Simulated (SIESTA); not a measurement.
A relaxation of cell and atoms of TlBr (Pm-3m, 2 atoms in the cell) with SIESTA.

Computed with SIESTA with GGA PBE, numerical atomic orbitals DZP, PseudoDojo PBE standard norm-conserving potentials (rewritten from UPF to PSML).

```yaml
crystal:
  lattice:
    - [3.99000, 0.00000, 0.00000]
    - [0.00000, 3.99000, 0.00000]
    - [0.00000, 0.00000, 3.99000]
  atoms:
    - { symbol: Tl, position: [0.00000, 0.00000, 0.00000] }
    - { symbol: Br, position: [0.50000, 0.50000, 0.50000] }
```

Reference input (self-consistent single point, DFT, GGA PBE, numerical atomic orbitals DZP, PseudoDojo PBE standard norm-conserving potentials (rewritten from UPF to PSML)): XC.functional = GGA; XC.authors = PBE; potentials = PseudoDojo PBE standard; PAO.BasisSize = DZP; PAO.EnergyShift = 0.01 Ry; MeshCutoff = 350 Ry; kgrid.MonkhorstPack = 8 8 8; OccupationFunction = FD; ElectronicTemperature = 0.02 eV; MaxSCFIterations = 150; SCF.Mixer.Method = Broyden; SCF.Mixer.Weight = 0.2. This run's input differs from it in these lines:

```diff
@@ -41,2 +41,7 @@
 Diag.ParallelOverK           true
+MD.TypeOfRun                 CG
+MD.Steps                     40
+MD.MaxForceTol               0.02 eV/Ang
+MD.VariableCell              true
+MD.MaxStressTol              0.05 GPa
 WriteForces                  true
```

Output, abridged:

```
        iscf     Eharris(eV)        E_KS(eV)     FreeEng(eV)     dDmax    Ef(eV) dHmax(eV)
   scf:    1    -2079.927484    -2076.542407    -2076.542407  0.514748 -3.938482  4.125414
   scf:    2    -2077.048957    -2076.812038    -2076.812038  0.056987 -3.760531  2.709026
   scf:    3    -2077.058697    -2076.968573    -2076.968573  0.089778 -3.578250  0.514251
   scf:    4    -2076.982924    -2076.977613    -2076.977613  0.021486 -3.752960  0.052926
   scf:    5    -2076.977844    -2076.977768    -2076.977768  0.001678 -3.737652  0.010934
   [... 5 lines left out ...]
   scf:   11    -2076.977778    -2076.977777    -2076.977777  0.000031 -3.739112  0.000627
   scf:   12    -2076.977778    -2076.977777    -2076.977777  0.000018 -3.739162  0.000383
   scf:   13    -2076.977778    -2076.977778    -2076.977778  0.000012 -3.739190  0.000234
   scf:   14    -2076.977778    -2076.977778    -2076.977778  0.000008 -3.739202  0.000161
SCF Convergence by DM+H criterion
max |DM_out - DM_in|         :     0.0000083588
max |H_out - H_in|      (eV) :     0.0001605271
SCF cycle converged after 14 iterations

Using DM_out to compute the final energy and forces

siesta: E_KS(eV) =            -2076.9778

siesta: E_KS - E_eggbox =     -2076.9778

siesta: Atomic forces (eV/Ang):
     1   -0.000000   -0.000000   -0.000000
     2    0.000000    0.000000    0.000000
   Tot    0.000000    0.000000    0.000000
   Max    0.000000
   Res    0.000000    sqrt( Sum f_i^2 / 3N )
   Max    0.000000    constrained

Stress tensor Voigt[x,y,z,yz,xz,xy] (kbar):       -3.75       -3.75       -3.75       -0.00       -0.00       -0.00
(Free)E + p*V (eV/cell)    -2076.8291
Target enthalpy (eV/cell)    -2076.9778

siesta: Stress tensor (static) (eV/Ang**3):
   [... lines left out ...]
siesta: Pressure (static):          3.75121410  kBar
siesta: Pressure (total):          3.75121410  kBar
No target stress found, assuming hydrostatic MD.TargetPressure.
Target stress (kBar)
outcell: Cell volume (Ang**3)        :     65.8786
        iscf     Eharris(eV)        E_KS(eV)     FreeEng(eV)     dDmax    Ef(eV) dHmax(eV)
siesta: Pressure (static):         -5.54612407  kBar
siesta: Pressure (total):         -5.54612407  kBar
outcell: Cell volume (Ang**3)        :     64.4449
        iscf     Eharris(eV)        E_KS(eV)     FreeEng(eV)     dDmax    Ef(eV) dHmax(eV)
   [... lines left out ...]
siesta:    -0.000208    0.000000   -0.000000
siesta:     0.000000   -0.000208   -0.000000
siesta:    -0.000000   -0.000000   -0.000208

siesta: Cell volume =         64.444912 Ang**3

siesta: Pressure (static):
siesta:                Solid            Molecule  Units
siesta:           0.00000227          0.00000227  Ry/Bohr**3
siesta:           0.00020837          0.00020838  eV/Ang**3
siesta:           0.33385246          0.33385376  kBar
```

The run converged. 

Summary of the result:
| Item | Value |
|---|---|
| Free energy E − TS | -2076.9790 eV |
| Top of the valence band (on the code's own zero) | -5.08 eV |
| Gap on the k-point mesh | 1.97 eV |
| Pressure | 0.03 GPa |
| Final cell | a = b = c = 4.009 Å, α = β = γ = 90.00° |
| Final volume per atom | 32.22 Å³ |
| Relaxation steps | 3 |

The starting cell has typed, rounded lattice constants, without a prior relaxation at this level. Spin-orbit coupling is off. Values carry the incompleteness of an atom-centred basis.

Cost on one core of a shared machine: roughly 60 s.
